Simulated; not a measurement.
# S on Au(110): change of the work function, part 3 of 4

Wanted: Δφ(θ) for S/Au(110), starting from the shortbridge site.

Plane-wave DFT, PBE-D3(BJ), built-in PAW (the session's first sound run).

So far, work function, upper face (eV): step 2 (the clean slab) 4.99; step 3 (21 atoms, coverage 0.25 ML, cell 2x2) 5.64.

**4. Adsorbate added, k-mesh 4×5×1, coverage 0.5 ML**

System of this step: Au10S (S/Au(110)). The cell holds 22 atoms: 20 Au and 2 S. Its edges and angles: a = 8.160 Å, b = 5.770 Å, c = 25.908 Å, α = 90.0°, β = 90.0°, γ = 90.0°. Vacuum lies along c.

Another coverage, to see how the dipoles act on each other as their distance changes.

The input, input.yaml:

```yaml
crystal:
  lattice:
    - [8.16, 0.0, 0.0]
    - [0.0, 5.7699913344, 0.0]
    - [0.0, 0.0, 25.9083893132]
  atoms:
    - { symbol: Au, position: [0.0, 0.0, 0.3473778277] }
    - { symbol: Au, position: [0.25, 0.25, 0.4030546904] }
    - { symbol: Au, position: [0.0, 0.0, 0.460532783] }
    - { symbol: Au, position: [0.25, 0.25, 0.5202459808] }
    - { symbol: Au, position: [0.0, 0.0, 0.5723742808] }
    - { symbol: Au, position: [0.0, 0.5, 0.3473778277] }
    - { symbol: Au, position: [0.25, 0.75, 0.4030546904] }
    - { symbol: Au, position: [0.0, 0.5, 0.460532783] }
    - { symbol: Au, position: [0.25, 0.75, 0.5202459808] }
    - { symbol: Au, position: [0.0, 0.5, 0.5723742808] }
    - { symbol: Au, position: [0.5, 0.0, 0.3473778277] }
    - { symbol: Au, position: [0.75, 0.25, 0.4030546904] }
    - { symbol: Au, position: [0.5, 0.0, 0.460532783] }
    - { symbol: Au, position: [0.75, 0.25, 0.5202459808] }
    - { symbol: Au, position: [0.5, 0.0, 0.5723742808] }
    - { symbol: Au, position: [0.5, 0.5, 0.3473778277] }
    - { symbol: Au, position: [0.75, 0.75, 0.4030546904] }
    - { symbol: Au, position: [0.5, 0.5, 0.460532783] }
    - { symbol: Au, position: [0.75, 0.75, 0.5202459808] }
    - { symbol: Au, position: [0.5, 0.5, 0.5723742808] }
    - { symbol: S, position: [0.0, 0.25, 0.6526221723] }
    - { symbol: S, position: [0.5, 0.75, 0.6526221723] }
kpoints:
  mp_grid: { grid: [4, 5, 1] }
hamiltonian:
  xc: pbe
  dispersion: d3bj
scf:
  occupations: { method: fermi_dirac, width: 0.1 }
  convergence: { dr2_threshold: 1.0e-08 }
efield:
  axis: 3
  dipole_correction: true
  ramp_position: 0.97
  ramp_width: 0.06
relax:
  f_tol: 0.02
  max_steps: 60
  constraints: [{ sites: [0, 1, 5, 6, 10, 11, 15, 16] }]
output:
  bader: true
  dos: { projected: true, e_range: [-8, 4] }
  write_potential: true
  write_density: true
  volumetric_format: npy
```

Launch:

```bash
dft run input.yaml --threads 4 --pin off --max-ram 12288MiB --backend cpu --events-out ev --progress --plain --runs-dir out
```

Numbers of over 12 decimals in the logs are rounded to 6 here.

Log:

```text
[...]
Crystal: 22 atoms, lattice volume = 1219.848 Å³
Basis set: ecut = 420 eV, 23911 PW (Γ), exchange–correlation on 120×80×360 points (8 copies of the dense FFT grid, shifted against one another)
Bands: 236, of which v1, the nominal top of the filled ones, is band 196 counted from 1 (195 counted from 0)
Symmetry: 8 space group operations
[...]
k-points: 9 of 20
[...]
SCF iter   1: F=—  HF=-264794.320036 eV  |F-HF|=—  |Δ(HF+E_count)|=         —  Δρ=2.31e-3  dr2=5.66e-1  ethr=1.77e-3  p=-0.455 e·Å  D=-6.74e-2 V/Å  ΔV_dip=1.75 eV  dr2_dipole=2.43e-1  V_vac-E_F(+/−)=6.28/4.53 eV  ⟨swp⟩=8.8  Hψ=9670  notcnv=0  defer=169
[...]
SCF iter  10: F=-264794.312194 eV  HF=-264794.312194 eV  |F-HF|=7.16e-9  |Δ(HF+E_count)|=   6.72e-8  Δρ=2.99e-7  dr2=1.81e-9  ethr=2.55e-12  p=-0.370 e·Å  D=-5.49e-2 V/Å  ΔV_dip=1.42 eV  dr2_dipole=4.50e-15  V_vac-E_F(+/−)=6.35/4.93 eV  ⟨swp⟩=10.0  Hψ=13811  notcnv=0
SCF 1 converged in 10 iterations: F = -264794.312194 eV  dr2 = 1.81e-9
[...]
relax step   1: F+E_penalty+E_count = -264794.31219377 eV  Δ(F+E_penalty+E_count) = +0.000e0 eV  max|allowed force component| = 2.318e0 eV/Å  Δτ_max = 0.0000 Å  (10 SCF iters, accepted)
[...]
SCF iter   9: F=-264795.261793 eV  HF=-264795.261793 eV  |F-HF|=1.79e-7  |Δ(HF+E_count)|=   6.00e-7  Δρ=9.15e-7  dr2=9.35e-9  ethr=2.55e-12  p=-0.294 e·Å  D=-4.36e-2 V/Å  ΔV_dip=1.13 eV  dr2_dipole=7.61e-13  V_vac-E_F(+/−)=6.11/4.98 eV  ⟨swp⟩=14.8  Hψ=18277  notcnv=0
SCF 2 converged in 9 iterations: F = -264795.261793 eV  dr2 = 9.35e-9
relax step   2: F+E_penalty+E_count = -264795.26179322 eV  Δ(F+E_penalty+E_count) = -9.496e-1 eV  max|allowed force component| = 4.802e-1 eV/Å  Δτ_max = 0.1989 Å  (9 SCF iters, accepted)
SCF iter   1: F=—  HF=-264795.302434 eV  |F-HF|=—  |Δ(HF+E_count)|=         —  Δρ=1.75e-3  dr2=4.00e-2  ethr=3.35e-4  p=-0.294 e·Å  D=-4.36e-2 V/Å  ΔV_dip=1.13 eV  dr2_dipole=9.13e-3  V_vac-E_F(+/−)=6.10/4.97 eV  ⟨swp⟩=3.3  Hψ=3870  notcnv=0  defer=212
[...]
SCF iter   9: F=-264795.293919 eV  HF=-264795.293919 eV  |F-HF|=5.51e-8  |Δ(HF+E_count)|=   1.48e-7  Δρ=3.37e-7  dr2=1.31e-9  ethr=2.55e-12  p=-0.280 e·Å  D=-4.15e-2 V/Å  ΔV_dip=1.07 eV  dr2_dipole=2.05e-12  V_vac-E_F(+/−)=6.06/4.98 eV  ⟨swp⟩=16.1  Hψ=16422  notcnv=0
SCF 3 converged in 9 iterations: F = -264795.293919 eV  dr2 = 1.31e-9
relax step   3: F+E_penalty+E_count = -264795.29391947 eV  Δ(F+E_penalty+E_count) = -3.213e-2 eV  max|allowed force component| = 1.441e-1 eV/Å  Δτ_max = 0.0807 Å  (9 SCF iters, accepted)
[...]
relax step   4: F+E_penalty+E_count = -264795.29857394 eV  Δ(F+E_penalty+E_count) = -4.654e-3 eV  max|allowed force component| = 2.133e-2 eV/Å  Δτ_max = 0.0177 Å  (7 SCF iters, accepted)
SCF iter   1: F=—  HF=-264795.299375 eV  |F-HF|=—  |Δ(HF+E_count)|=         —  Δρ=6.91e-5  dr2=4.59e-5  ethr=9.97e-8  p=-0.280 e·Å  D=-4.16e-2 V/Å  ΔV_dip=1.08 eV  dr2_dipole=2.98e-6  V_vac-E_F(+/−)=6.07/4.99 eV  ⟨swp⟩=3.0  Hψ=4904  notcnv=0
[...]
SCF iter   6: F=-264795.298764 eV  HF=-264795.298764 eV  |F-HF|=1.47e-8  |Δ(HF+E_count)|=   4.42e-8  Δρ=3.56e-7  dr2=4.03e-9  ethr=2.55e-12  p=-0.281 e·Å  D=-4.16e-2 V/Å  ΔV_dip=1.08 eV  dr2_dipole=3.24e-10  V_vac-E_F(+/−)=6.07/4.99 eV  ⟨swp⟩=11.6  Hψ=14853  notcnv=0
SCF 5 converged in 6 iterations: F = -264795.298764 eV  dr2 = 4.03e-9
relax step   5: F+E_penalty+E_count = -264795.29876407 eV  Δ(F+E_penalty+E_count) = -1.901e-4 eV  max|allowed force component| = 1.054e-3 eV/Å  Δτ_max = 0.0020 Å  (6 SCF iters, accepted)
[...]
SCF converged after 6 iterations
Free energy (F): -264795.298764 eV
[...]
Internal energy: -264795.004560 eV  (E = F + TS)
E sigma→0 (E₀):  -264795.151662 eV
Entropy (-TS):   -0.294204 eV (-13.373 meV/atom)
Fermi energy:    2.053015 eV
Dipole field:    D = -0.041637 V/Å  (p = -0.280691 e·Å, saw-weighted, corrected)
Work function:   Φ+ = 6.0677 eV   Φ− = 4.9889 eV
[...]
--- Forces (eV/Å), atoms counted from 1 ---
  atom   1  Au    -0.00000000     0.01400255     0.31734117
  atom   2  Au    -0.06125874     0.00000000    -0.31728504
  atom   3  Au    -0.00000000    -0.00028944     0.00055994
  atom   4  Au    -0.00076540     0.00000000     0.00006259
  atom   5  Au     0.00000000    -0.00105430    -0.00073222
  atom   6  Au     0.00000000    -0.01400255     0.31734117
  atom   7  Au     0.06125874    -0.00000000    -0.31728504
  atom   8  Au     0.00000000     0.00028944     0.00055994
  atom   9  Au     0.00076540    -0.00000000     0.00006259
  atom  10  Au    -0.00000000     0.00105430    -0.00073222
  atom  11  Au     0.00000000    -0.01400255     0.31734117
  atom  12  Au     0.06125874    -0.00000000    -0.31728504
  atom  13  Au     0.00000000     0.00028944     0.00055994
  atom  14  Au     0.00076540    -0.00000000     0.00006259
  atom  15  Au    -0.00000000     0.00105430    -0.00073222
  atom  16  Au    -0.00000000     0.01400255     0.31734117
  atom  17  Au    -0.06125874     0.00000000    -0.31728504
  atom  18  Au    -0.00000000    -0.00028944     0.00055994
  atom  19  Au    -0.00076540     0.00000000     0.00006259
  atom  20  Au     0.00000000    -0.00105430    -0.00073222
  atom  21  S      0.00000000    -0.00000000     0.00011165
  atom  22  S      0.00000000    -0.00000000     0.00011165
  max |Σ_I F_I| component: 9.10e-6 eV/Å
--- Band table (eV; the first three rows and the last of 9) ---
  k-point 0: bands = [... 192 lower, 1.6428, 1.7066, 1.7738, 2.2121, 2.2324, 2.6681, 2.7636, 2.8163, ... 36 higher]
  k-point 1: bands = [... 192 lower, 1.1419, 1.6865, 1.7382, 1.8014, 2.0362, 2.0467, 2.3828, 3.1864, ... 36 higher]
  k-point 2: bands = [... 192 lower, 1.2118, 1.4095, 1.6678, 1.8855, 1.9675, 2.1844, 2.4379, 2.9896, ... 36 higher]
  k-point 8: bands = [... 192 lower, 1.6731, 1.6731, 1.7972, 1.7972, 2.7298, 2.7298, 3.2377, 3.2377, ... 36 higher]
--- Relaxed structure (5 steps of the walk, 5 accepted, 0 SCFs on fresh bases) ---
  F+E_penalty+E_count = -264795.29876407 eV   max|allowed force component| = 1.054e-3 eV/Å
  atoms:
    - { symbol: Au, position: [0.0, 0.0, 0.347378] }
    - { symbol: Au, position: [0.25, 0.250000, 0.403055] }
    - { symbol: Au, position: [-1.1215776815676374e-19, 0.00285735, 0.462053] }
    - { symbol: Au, position: [0.255256, 0.250000, 0.517903] }
    - { symbol: Au, position: [4.038687730801396e-19, -0.010289, 0.575570] }
    - { symbol: Au, position: [0.0, 0.500000, 0.347378] }
    - { symbol: Au, position: [0.25, 0.750000, 0.403055] }
    - { symbol: Au, position: [1.1215776815676364e-19, 0.497143, 0.462053] }
    - { symbol: Au, position: [0.244744, 0.750000, 0.517903] }
    - { symbol: Au, position: [-4.038687730801397e-19, 0.510289, 0.575570] }
    - { symbol: Au, position: [0.5, 0.0, 0.347378] }
    - { symbol: Au, position: [0.750000, 0.250000, 0.403055] }
    - { symbol: Au, position: [0.5, -0.00285735, 0.462053] }
    - { symbol: Au, position: [0.744744, 0.250000, 0.517903] }
    - { symbol: Au, position: [0.5, 0.010289, 0.575570] }
    - { symbol: Au, position: [0.5, 0.500000, 0.347378] }
    - { symbol: Au, position: [0.750000, 0.750000, 0.403055] }
    - { symbol: Au, position: [0.5, 0.502857, 0.462053] }
    - { symbol: Au, position: [0.755256, 0.750000, 0.517903] }
    - { symbol: Au, position: [0.5, 0.489711, 0.575570] }
    - { symbol: S, position: [0, 0.250000, 0.642525] }
    - { symbol: S, position: [0.5, 0.750000, 0.642525] }
--- Bader charges: 22 sites ---
  site symbol  charge [e]  shift [e]
     0     Au     -0.0406     0.0000
     1     Au      0.0211     0.0000
     2     Au      0.0292     0.0000
     3     Au      0.0305     0.0000
     4     Au      0.0715     0.0024
     5     Au     -0.0406     0.0000
     6     Au      0.0211     0.0000
     7     Au      0.0292     0.0000
     8     Au      0.0305     0.0000
     9     Au      0.0715     0.0024
    10     Au     -0.0405     0.0000
    11     Au      0.0211     0.0000
    12     Au      0.0292     0.0000
    13     Au      0.0305     0.0000
    14     Au      0.0715     0.0024
    15     Au     -0.0406     0.0000
    16     Au      0.0211     0.0000
    17     Au      0.0292     0.0000
    18     Au      0.0305     0.0000
    19     Au      0.0715     0.0024
    20      S     -0.2235     0.0048
    21      S     -0.2235     0.0048
  estimated error of the sums over rays = 2.7e-4 e
```

Wall time 8.1 min (4 threads of Arm Neoverse V2, shared host); peak memory 6.3 GiB; 31 min of CPU time.

Step by step:

| step | energy less that of the first step (eV) | largest force component (eV/Å) |
| --- | --- | --- |
| 1 | 0.0000 | 2.3180 |
| 2 | -0.9496 | 0.4802 |
| 3 | -0.9817 | 0.1441 |
| 4 | -0.9864 | 0.0213 |
| 5 | -0.9866 | 0.0011 |

Forces are held to the 8 operations that the run works with; a distortion that breaks them can't arise in this run.

The atoms that moved most (Å):

| atom | dx | dy | dz | length |
| --- | --- | --- | --- | --- |
| S21 | 0.000 | 0.000 | -0.262 | 0.262 |
| S22 | 0.000 | 0.000 | -0.262 | 0.262 |
| Au10 | 0.000 | 0.059 | 0.083 | 0.102 |
| Au20 | 0.000 | -0.059 | 0.083 | 0.102 |
| Au15 | 0.000 | 0.059 | 0.083 | 0.102 |
| Au5 | 0.000 | -0.059 | 0.083 | 0.102 |
| Au19 | 0.043 | 0.000 | -0.061 | 0.074 |
| Au4 | 0.043 | 0.000 | -0.061 | 0.074 |

Final coordinates:

```xyz
22
Lattice="8.1600 0.0000 0.0000 0.0000 5.7700 0.0000 0.0000 0.0000 25.9084" Properties=species:S:1:pos:R:3
Au    0.0000    0.0000    9.0000
Au    2.0400    1.4425   10.4425
Au    0.0000    0.0165   11.9710
Au    2.0829    1.4425   13.4180
Au    0.0000   -0.0594   14.9121
Au    0.0000    2.8850    9.0000
Au    2.0400    4.3275   10.4425
Au    0.0000    2.8685   11.9710
Au    1.9971    4.3275   13.4180
Au    0.0000    2.9444   14.9121
Au    4.0800    0.0000    9.0000
Au    6.1200    1.4425   10.4425
Au    4.0800   -0.0165   11.9710
Au    6.0771    1.4425   13.4180
Au    4.0800    0.0594   14.9121
Au    4.0800    2.8850    9.0000
Au    6.1200    4.3275   10.4425
Au    4.0800    2.9015   11.9710
Au    6.1629    4.3275   13.4180
Au    4.0800    2.8256   14.9121
S     0.0000    1.4425   16.6468
S     4.0800    4.3275   16.6468
```

Numbers from this step:

```yaml
energy_at_zero_smearing: -264795.1517 eV
work_function_upper_face: 6.068 eV
work_function_lower_face: 4.989 eV
dipole_along_the_normal: -0.2807 e·Å
step_between_the_vacuum_levels: 1.079 eV
```

The density of states has structure finer than the step of the table below, so its rows give means over 0.25 eV, whole bins alone (the curve runs from -8 to 1.98 eV). Peaks (eV: height): -4.810: 77.9, -4.000: 72.2, -3.880: 142, -3.220: 71.9, -3.070: 66.7, -2.710: 77.9, -2.350: 74.7.

The density of states by energy, zero at the Fermi level; means over each step:

| energy (eV) | density of states (states/eV a cell) |
| --- | --- |
| -7.75 | 2.26 |
| -7.50 | 1.91 |
| -7.25 | 2.94 |
| -7.00 | 4.31 |
| -6.75 | 10.7 |
| -6.50 | 16.1 |
| -6.25 | 21.2 |
| -6.00 | 29.6 |
| -5.75 | 33.2 |
| -5.50 | 31.5 |
| -5.25 | 28.6 |
| -5.00 | 31.7 |
| -4.75 | 52.3 |
| -4.50 | 46.3 |
| -4.25 | 42.4 |
| -4.00 | 59.3 |
| -3.75 | 52.6 |
| -3.50 | 35.7 |
| -3.25 | 46.1 |
| -3.00 | 47.6 |
| -2.75 | 43.5 |
| -2.50 | 48.0 |
| -2.25 | 56.5 |
| -2.00 | 49.0 |
| -1.75 | 33.1 |
| -1.50 | 17.9 |
| -1.25 | 8.24 |
| -1.00 | 8.47 |
| -0.75 | 7.69 |
| -0.50 | 11.3 |
| -0.25 | 13.3 |
| 0.00 | 7.14 |
| 0.25 | 5.97 |
| 0.50 | 9.67 |
| 0.75 | 6.64 |
| 1.00 | 8.50 |
| 1.25 | 5.51 |
| 1.50 | 6.44 |
| 1.75 | 5.59 |

Projected DOS per atom over height of the atomic layer and energy from the Fermi level. Layers: Au4 Au4 Au4 Au4 Au4 S2 from below.

Values in states/eV, 22 rows by 6 columns, each cell a mean:
```
0.21 0.20 0.15 0.15 0.18 0.23
0.24 0.20 0.14 0.18 0.14 0.23
0.33 0.27 0.27 0.31 0.19 0.42
0.29 0.30 0.26 0.26 0.20 0.54
0.30 0.25 0.30 0.24 0.34 1.49
0.25 0.18 0.21 0.24 0.67 2.26
0.32 0.30 0.25 0.29 0.44 0.95
0.73 0.47 0.59 0.61 0.70 0.77
2.81 2.30 2.01 1.84 1.18 0.25
3.99 2.44 1.94 2.75 2.20 0.47
2.68 1.79 1.50 2.17 2.06 0.43
3.01 1.62 1.98 1.63 2.31 0.50
2.67 1.99 2.44 2.01 2.81 0.53
2.22 2.20 2.31 2.15 2.56 0.80
2.00 2.83 1.98 2.53 2.54 0.74
1.09 2.09 1.35 1.95 2.22 0.71
0.93 1.96 1.97 1.71 1.27 0.30
0.58 1.57 2.39 1.56 0.94 0.30
0.28 0.98 1.48 1.17 0.57 0.16
0.20 0.50 0.52 0.52 0.26 0.08
0.04 0.14 0.23 0.17 0.07 0.02
0.04 0.13 0.22 0.14 0.04 0.01
```
Columns: height of the atomic layer (Å) from 9 to 16.6 (not evenly spaced); rows upwards: energy from the Fermi level (eV) from -7.96 to 1.95.

The relaxation took 5 steps and lowered the energy by 0.99 eV; the largest force on the free atoms ends at 0.0011 eV/Å.

The covered face has 6.07 eV, +1.07 eV against the clean one; the bare back face has moved by -0.01 eV, a measure of how thin the slab is.

**5. Adsorbate added, k-mesh 7×10×1, coverage 1 ML**

System of this step: Au5S (S/Au(110)). The cell holds 6 atoms: 5 Au and 1 S. Its edges and angles: a = 4.080 Å, b = 2.885 Å, c = 25.908 Å, α = 90.0°, β = 90.0°, γ = 90.0°. Vacuum lies along c.

Another coverage, to see how the dipoles act on each other as their distance changes.

input.yaml, the sections that differ from step 4:

```yaml
crystal:
  lattice:
    - [4.08, 0.0, 0.0]
    - [0.0, 2.8849956672, 0.0]
    - [0.0, 0.0, 25.9083893132]
  atoms:
    - { symbol: Au, position: [0.0, 0.0, 0.3473778277] }
    - { symbol: Au, position: [0.5, 0.5, 0.4030546904] }
    - { symbol: Au, position: [0.0, 0.0, 0.460532783] }
    - { symbol: Au, position: [0.5, 0.5, 0.5202459808] }
    - { symbol: Au, position: [0.0, 0.0, 0.5723742808] }
    - { symbol: S, position: [0.0, 0.5, 0.6526221723] }
kpoints:
  mp_grid: { grid: [7, 10, 1] }
relax:
  f_tol: 0.02
  max_steps: 60
  constraints: [{ sites: [0, 1] }]
output:
  bader: true
  write_potential: true
  write_density: true
  volumetric_format: npy
# hamiltonian, scf, efield: as in step 4
```

Log:

```text
[...]
Crystal: 6 atoms, lattice volume = 304.962 Å³
Basis set: ecut = 420 eV, 5967 PW (Γ), exchange–correlation on 60×40×360 points (8 copies of the dense FFT grid, shifted against one another)
Bands: 61, of which v1, the nominal top of the filled ones, is band 51 counted from 1 (50 counted from 0)
Symmetry: 4 space group operations
[...]
- { symbol: Au, position: [0, 0, 0.576857] }
    - { symbol: S, position: [0, 0.500000, 0.649989] }
--- Bader charges: 6 sites ---
  site symbol  charge [e]  shift [e]
     0     Au     -0.0419     0.0000
     1     Au      0.0159     0.0000
     2     Au      0.0250     0.0000
     3     Au      0.0016     0.0000
     4     Au      0.1457     0.0035
     5      S     -0.1461     0.0035
  estimated error of the sums over rays = 4.3e-4 e
[key lines of the parts left out:]
SCF converged after 7 iterations
Free energy (F): -66649.563171 eV
Fermi energy:    2.480793 eV
Dipole field:    D = -0.031993 V/Å  (p = -0.053919 e·Å, saw-weighted, corrected)
Work function:   Φ+ = 5.8997 eV   Φ− = 5.0708 eV
```

Run time: 49 s. Hardware: 4 threads; peak memory 0.81 GiB; 3.1 min of CPU time.

This run has no spin polarisation although its electron count is odd.

Step by step:

| step | energy less that of the first step (eV) | largest force component (eV/Å) |
| --- | --- | --- |
| 1 | 0.0000 | 1.1494 |
| 2 | -0.0987 | 0.4686 |
| 3 | -0.1293 | 0.0984 |
| 4 | -0.1306 | 0.0029 |

Forces are held to the 4 operations that the run works with; a distortion that breaks them can't arise in this run.

The atoms that moved most (Å):

| atom | dx | dy | dz | length |
| --- | --- | --- | --- | --- |
| Au5 | 0.000 | 0.000 | 0.116 | 0.116 |
| S6 | 0.000 | 0.000 | -0.068 | 0.068 |
| Au4 | 0.000 | 0.000 | -0.063 | 0.063 |
| Au3 | 0.000 | 0.000 | 0.056 | 0.056 |

Running mean over 1.442 Å of the planar mean; the ramp of the sawtooth is left out. Electron's electrostatic potential energy less the Fermi level against z:

| z (Å) | electron's electrostatic potential energy less the Fermi level (eV) |
| --- | --- |
| 3.5 | 5.07 |
| 4.0 | 5.07 |
| 4.5 | 5.07 |
| 5.0 | 5.07 |
| 5.5 | 5.07 |
| 6.0 | 5.05 |
| 6.5 | 5.00 |
| 7.0 | 4.79 |
| 7.5 | 3.88 |
| 8.0 | 0.755 |
| 8.5 | -3.68 |
| 9.0 | -6.99 |
| 9.5 | -8.06 |
| 10.0 | -8.27 |
| 10.5 | -8.08 |
| 11.0 | -7.72 |
| 11.5 | -7.80 |
| 12.0 | -8.35 |
| 12.5 | -8.67 |
| 13.0 | -8.64 |
| 13.5 | -8.29 |
| 14.0 | -7.92 |
| 14.5 | -7.78 |
| 15.0 | -7.04 |
| 15.5 | -4.27 |
| 16.0 | -2.15 |
| 16.5 | -1.90 |
| 17.0 | -1.66 |
| 17.5 | 0.994 |
| 18.0 | 4.00 |
| 18.5 | 5.49 |
| 19.0 | 5.82 |
| 19.5 | 5.88 |
| 20.0 | 5.90 |
| 20.5 | 5.90 |
| 21.0 | 5.90 |
| 21.5 | 5.90 |
| 22.0 | 5.90 |
| 22.5 | 5.90 |

The relaxation took 4 steps and lowered the energy by 0.13 eV; the largest force on the free atoms ends at 0.0029 eV/Å.

The covered face has 5.90 eV, +0.91 eV against the clean one; the bare back face has moved by +0.07 eV, a measure of how thin the slab is.

**6. Work function against coverage**

This step: plane-wave DFT, PBE-D3(BJ), built-in PAW; work function against coverage.

The runs are now put side by side.

Numbers from this step:

```
work function of the clean face     : 4.993 eV
largest change of the work function : 1.075 eV
```

Table of work function of the covered face by coverage:

| coverage (adsorbates/nm²) | work function of the covered face (eV) |
| --- | --- |
| 0.00 | 4.99 |
| 2.12 | 5.64 |
| 4.25 | 6.07 |
| 8.50 | 5.90 |

The dipole per adsorbate comes from the change of the cell's dipole. Coverage, by row:

| coverage (1/nm²) | coverage (ML) | work function (eV) | change (eV) | dipole per adsorbate, positive end outwards (debye) | mean height of the added atoms over the highest substrate atom (Å) |
| --- | --- | --- | --- | --- | --- |
| 2.124 | 0.25 | 5.642 | 0.6491 | -0.858 | 1.737 |
| 4.248 | 0.5 | 6.068 | 1.075 | -0.681 | 1.735 |
| 8.496 | 1 | 5.9 | 0.9069 | -0.262 | 1.895 |

[end of part 3 of 4]

[Logs are printed without paths, hosts, clocks, repeated set-up lines and the standing remarks that a program may print on its own settings, such as how far it seeks lower states.]

[Hosts, paths, dates, database ids (printed as entryN), source tags and the programs' standing remarks are cut or masked in the printed files.]

[Maps of the electrostatic potential energy from the program leave out the sawtooth potential of an applied field or a dipole correction, so their vacuum need not be flat; planar profiles and work functions include it.]

[The density of states shown here was stored with 400 of the rows of the run's finer table, so its peaks can read low, often by over a quarter, or be missed, and its means over a window can be off by a tenth or more.]
